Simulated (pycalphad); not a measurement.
Source of the numbers: pycalphad with the COST 507 light-alloy database (1999); pressure 1 atm. The data set is of 1999 and partly superseded. Amounts are mole fractions of atoms.

Q: Give the equilibrium state of Zn-2.191Cr (wt.%) at 900 K.

A: LIQUID, fraction 0.984, with 0.90 Cr wt.%; BCC_A2, fraction 0.016, with 99.99 Cr wt.%.

Q: Give the equilibrium state of Zn-2.191Cr (wt.%) at 650 K.

A: HCP_ZN, fraction 0.507, with <0.01 Cr wt.%; CRZN17, fraction 0.493, with 4.5 Cr wt.%.

Database names, with the compositions (at.%) that they take in these runs: CRZN17: Zn 94 Cr 6. BCC_A2 is bcc; HCP_ZN is hcp (Zn).
